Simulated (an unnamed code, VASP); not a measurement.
# GaN in two plane-wave programs, part 3 of 3

Wanted: the spread between two codes on one cell, functional and k mesh.

VASP 6.6.1 and the unnamed code.

So far. Step 4 (Differences): The forces differ by 0.1 meV/Å r.m.s., which is 0.3 % of the r.m.s. force of 0.02 eV/Å (both taken over all components). Among the levels compared (up to four filled and three empty ones at each point), filled levels agree within 5 meV and empty ones within 14 meV.

The database entry behind the starting cell differs from later determinations by our own check (thin film, about 0.3 % long), so it need not match the best structure at ambient conditions.

## 6. VASP: band structure, r2SCAN-EpsX

Level of this step: r2SCAN-EpsX, exact-exchange share 1/5.832; plane waves and PAW (Ga_d, N) (VASP).

The same cell, functional, mesh and smearing now go to VASP, with its own data sets and cutoff.

Contents of INCAR:

```
SYSTEM = GaN
PREC = Accurate
ENCUT = 520
EDIFF = 1E-06
NELM = 100
ISMEAR = 0
SIGMA = 0.02
LREAL = .FALSE.
ALGO = Normal
LHFCALC = .TRUE.
AEXX = 0.171
METAGGA = R2SCAN
LASPH = .TRUE.
NBANDS = 24
PRECFOCK = Fast
HFRCUT = -1
LORBIT = 11
LWAVE = .FALSE.
LCHARG = .FALSE.
KPAR = 8
```

Contents of POSCAR:

```
GaN
1.0
    3.1972000000      0.0000000000      0.0000000000
   -1.5986000000      2.7688564210      0.0000000000
    0.0000000000      0.0000000000      5.2070000000
Ga N
2 2
Direct
    0.6666666667      0.3333333333      0.5912000000
    0.3333333333      0.6666666667      0.0912000000
    0.6666666667      0.3333333333      0.9688000000
    0.3333333333      0.6666666667      0.4688000000
```

Contents of KPOINTS:

```
Automatic mesh
0
Gamma
5 5 3
0 0 0
```

Contents of KPOINTS_OPT:

```
Line mode
6
Line-mode
Reciprocal
  0.00000000   0.00000000   0.00000000 GAMMA
  0.50000000   0.00000000   0.00000000 M

  0.50000000   0.00000000   0.00000000 M
  0.33333333   0.33333333   0.00000000 K

  0.33333333   0.33333333   0.00000000 K
  0.00000000   0.00000000   0.00000000 GAMMA

  0.00000000   0.00000000   0.00000000 GAMMA
  0.00000000   0.00000000   0.50000000 A

  0.00000000   0.00000000   0.50000000 A
  0.50000000   0.00000000   0.50000000 L

  0.50000000   0.00000000   0.50000000 L
  0.33333333   0.33333333   0.50000000 H

  0.33333333   0.33333333   0.50000000 H
  0.00000000   0.00000000   0.50000000 A

  0.50000000   0.00000000   0.50000000 L
  0.50000000   0.00000000   0.00000000 M

  0.33333333   0.33333333   0.00000000 K
  0.33333333   0.33333333   0.50000000 H
```

PAW data sets: Ga_d and N (PBE family, release 64).

Run with:

```sh
$ mpirun -np 8 vasp_std
```

Numbers of over 12 decimals in the logs are rounded to 6 here.

Output:

```text
[banner, memory and clock lines left out]
running    8 mpi-ranks, on    1 nodes
[...]
[... a notice as in an earlier step ...]

|                                                                             |
|               ----> ADVICE to this user running VASP <----                  |
|                                                                             |
|     You enforced a specific xc type in the INCAR file but a different       |
|     [... a line on the potential file left out ...]
|     I HOPE YOU KNOW WHAT YOU ARE DOING!                                     |
|                                                                             |

 LDA part: xc-table for (None), standard interpolation
 found WAVECAR, reading the header
 POSCAR, INCAR and KPOINTS ok, starting setup
[...]
HFRCUT set to (new)   9.380158
 reading WAVECAR
 the WAVECAR file was read successfully
 initial charge from wavefunction
 entering main loop
       N       E                     dE             d eps       ncg     rms          rms(c)
[...]
DAV:  12    -0.454278619371E+02   -0.98156E-06   -0.24885E-07   264   0.563E-03
   1 F= -.45427862E+02 E0= -.45427862E+02  d E =-.244971E-21
 Start KPOINTS_OPT (optional k-point list driver)
k-point batch [1-10\54]
       N       E                     dE             ncg
DAV:   1     0.889613175154E+03   -0.91707E+04      512
DAV:   2    -0.212903191076E+04   -0.30186E+04      536
DAV:   3    -0.248649186256E+04   -0.35746E+03      544
DAV:   4    -0.249943006401E+04   -0.12938E+02      656
DAV:   5    -0.249969587016E+04   -0.26581E+00      640
DAV:   6    -0.249970729640E+04   -0.11426E-01      752
DAV:   7    -0.249970751331E+04   -0.21692E-03      632
DAV:   8    -0.249970751663E+04   -0.33153E-05      520
DAV:   9    -0.249970751681E+04   -0.18145E-06      440
[...]
k-point batch [51-54\54]
       N       E                     dE             ncg
DAV:   1     0.903094118932E+04   -0.56905E+04      192
DAV:   2     0.783693193787E+04   -0.11940E+04      208
DAV:   3     0.768888070311E+04   -0.14805E+03      224
DAV:   4     0.768298910393E+04   -0.58916E+01      224
DAV:   5     0.768285912862E+04   -0.12998E+00      240
DAV:   6     0.768285383537E+04   -0.52933E-02      296
DAV:   7     0.768285378087E+04   -0.54498E-04      224
DAV:   8     0.768285378037E+04   -0.49662E-06      144
```

From OUTCAR (step 6):

```text
 POSITION                                       TOTAL-FORCE (eV/Angst)
 -----------------------------------------------------------------------------------
      1.59860      0.92295      3.07838        -0.000000      0.000000      0.046012
     -0.00000      1.84590      0.47488         0.000000      0.000000      0.046012
      1.59860      0.92295      5.04454        -0.000000      0.000000     -0.046012
     -0.00000      1.84590      2.44104        -0.000000     -0.000000     -0.046012
 -----------------------------------------------------------------------------------
    total drift:                                0.000001      0.000002      0.026852

  FREE ENERGIE OF THE ION-ELECTRON SYSTEM (eV)
  ---------------------------------------------------
  free  energy   TOTEN  =       -45.4278619371 eV

  energy  without entropy=      -45.4278619371  energy(sigma->0) =      -45.42786194

[... 2 parts as in an earlier step ...]

[... 1 further part left out ...]
[key lines of the parts left out:]
E-fermi :   4.3363
```

## 7. Differences

What differs besides the data sets and the points named for the pairs above, as far as they apply: the cutoff is 500 eV in the unnamed code and 520 eV in VASP. Total energies have different zeros and are not compared.

Compared:

| quantity | unnamed code | VASP | difference |
| --- | --- | --- | --- |
| gap over the path points (eV) | 3.507 | 3.515 | -0.008 |

Forces (eV/Å; atoms numbered as in POSCAR):

| atom | unnamed code x, y, z | VASP x, y, z |
| --- | --- | --- |
| Ga1 | 0.000, 0.000, 0.038 | 0.000, 0.000, 0.046 |
| Ga2 | 0.000, 0.000, 0.038 | 0.000, 0.000, 0.046 |
| N3 | 0.000, 0.000, -0.038 | 0.000, 0.000, -0.046 |
| N4 | 0.000, 0.000, -0.038 | 0.000, 0.000, -0.046 |

Levels at points of the path, from each program's valence-band top (eV; 4 filled, then empty):

| k (reciprocal lattice) | unnamed code | VASP |
| --- | --- | --- |
| 0.000 0.000 0.000 | -1.10 -0.01 0.00 0.00 3.51 6.09 11.44 | -1.10 -0.01 0.00 0.00 3.52 6.09 11.44 |
| 0.400 0.000 0.000 | -4.64 -2.77 -1.81 -0.97 6.82 7.49 8.08 | -4.63 -2.78 -1.81 -0.97 6.82 7.48 8.08 |
| 0.400 0.200 0.000 | -4.65 -3.74 -2.55 -2.29 7.16 8.98 9.04 | -4.64 -3.73 -2.55 -2.29 7.16 8.96 9.04 |
| 0.200 0.200 0.000 | -4.61 -3.16 -1.55 -1.32 7.54 8.35 9.54 | -4.61 -3.16 -1.54 -1.31 7.54 8.35 9.53 |
| 0.000 0.000 0.100 | -1.07 -0.33 -0.03 -0.03 3.78 6.11 11.35 | -1.08 -0.33 -0.03 -0.03 3.79 6.11 11.35 |
| 0.000 0.000 0.500 | -0.57 -0.57 -0.57 -0.57 6.04 6.04 10.56 | -0.57 -0.57 -0.57 -0.57 6.05 6.05 10.56 |
| 0.400 0.000 0.500 | -2.08 -2.08 -1.95 -1.95 6.32 6.32 9.85 | -2.08 -2.08 -1.95 -1.95 6.32 6.32 9.84 |
| 0.400 0.200 0.500 | -3.72 -3.72 -1.62 -1.62 7.44 7.44 10.04 | -3.71 -3.71 -1.62 -1.62 7.44 7.44 10.04 |
| 0.200 0.200 0.500 | -2.73 -2.73 -1.91 -1.91 7.52 7.52 9.98 | -2.72 -2.72 -1.90 -1.90 7.52 7.52 9.97 |
| 0.500 0.000 0.400 | -2.52 -2.34 -1.78 -1.69 5.84 6.52 9.56 | -2.51 -2.35 -1.78 -1.69 5.84 6.52 9.55 |

The forces differ by 4.8 meV/Å r.m.s., which is 17.9 % of the r.m.s. force of 0.03 eV/Å (both taken over all components). Among the levels compared (up to four filled and three empty ones at each point), filled levels agree within 7 meV and empty ones within 16 meV.

## 8. Outcome

```
difference in gap over the path points (band structure, HSE03)       : -0.014 eV
difference in gap over the path points (band structure, r2SCAN-EpsX) : -0.0079 eV
```

**Reading.** The difference in gap over the path points is -0.014 eV (band structure, HSE03), within the 0.08 eV picked in this series as the mark of a large difference. How closely two codes agree says nothing of how well the functional describes the real material.

[Lines on the potential files, build, host, timing and source positions are cut from VASP's logs without a mark.]

[Logs are printed without paths, hosts, clocks, repeated set-up lines and the standing remarks that a program may print on its own settings, such as how far it seeks lower states.]

[Hosts, paths, dates, database ids (printed as entryN), source tags and the programs' standing remarks are cut or masked in the printed files.]
